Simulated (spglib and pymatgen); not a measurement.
The cell below is in an arbitrary setting: basis, origin, orientation and order of atoms are not standard.

```yaml
crystal:
  lattice:
    - [0.00000, 0.00000, 7.67607]
    - [-18.12188, -5.98228, 7.67607]
    - [18.12188, 0.00000, 0.00000]
  atoms:
    - { symbol: I, position: [0.98367, 0.39833, 0.81573] }
    - { symbol: I, position: [0.40561, 0.39833, 0.51011] }
    - { symbol: I, position: [0.40561, 0.89833, 0.63927] }
    - { symbol: I, position: [0.71175, 0.89833, 0.13927] }
    - { symbol: I, position: [0.98367, 0.89833, 0.33365] }
    - { symbol: I, position: [0.13369, 0.39833, 0.31573] }
    - { symbol: I, position: [0.13369, 0.89833, 0.83365] }
    - { symbol: I, position: [0.71175, 0.39833, 0.01011] }
    - { symbol: O, position: [0.47790, 0.14827, 0.75083] }
    - { symbol: O, position: [0.13958, 0.64827, 0.39843] }
    - { symbol: O, position: [0.63946, 0.14839, 0.89855] }
    - { symbol: O, position: [0.97778, 0.14839, 0.39855] }
    - { symbol: O, position: [0.97778, 0.64839, 0.25095] }
    - { symbol: O, position: [0.47790, 0.64827, 0.89843] }
    - { symbol: O, position: [0.63946, 0.64839, 0.75095] }
    - { symbol: O, position: [0.13958, 0.14827, 0.25083] }
    - { symbol: Pb, position: [0.16112, 0.39833, 0.10213] }
    - { symbol: Pb, position: [0.52335, 0.39833, 0.68017] }
    - { symbol: Pb, position: [0.33182, 0.89833, 0.23428] }
    - { symbol: Pb, position: [0.95624, 0.89833, 0.54725] }
    - { symbol: Pb, position: [0.52335, 0.89833, 0.46921] }
    - { symbol: Pb, position: [0.16112, 0.89833, 0.04725] }
    - { symbol: Pb, position: [0.95624, 0.39833, 0.60213] }
    - { symbol: Pb, position: [0.33182, 0.39833, 0.91510] }
    - { symbol: Pb, position: [0.59401, 0.89833, 0.96921] }
    - { symbol: Pb, position: [0.59401, 0.39833, 0.18017] }
    - { symbol: Pb, position: [0.78554, 0.89833, 0.73428] }
    - { symbol: Pb, position: [0.78554, 0.39833, 0.41510] }
```

**Question.** Reduce this cell to its standard setting and name the space group.

**Answer.** Orthorhombic, point group mmm, Pearson symbol oP28; the primitive cell holds 28 atoms. Sites, in one of the equivalent choices of origin:

Space group Pnma (No. 62); a = 18.122 Å, b = 5.982 Å, c = 7.676 Å, α = β = γ = 90.00°

| atom | site | symmetry | x | y | z |
|---|---|---|---|---|---|
| Pb | 4c | .m. | 0.1596 | 0.7500 | 0.0231 |
| Pb | 4c | .m. | 0.0274 | 0.2500 | 0.1476 |
| Pb | 4c | .m. | 0.1055 | 0.2500 | 0.7147 |
| I | 4c | .m. | 0.0646 | 0.7500 | 0.4031 |
| I | 4c | .m. | 0.2410 | 0.2500 | 0.1750 |
| O | 8d | 1 | 0.0738 | 0.0001 | 0.9192 |

The structure is the DFT-relaxed one (GGA, GGA+U or r2SCAN) of Materials Project entry mp-619661. (spglib and pymatgen; tolerance 0.01 Å.)
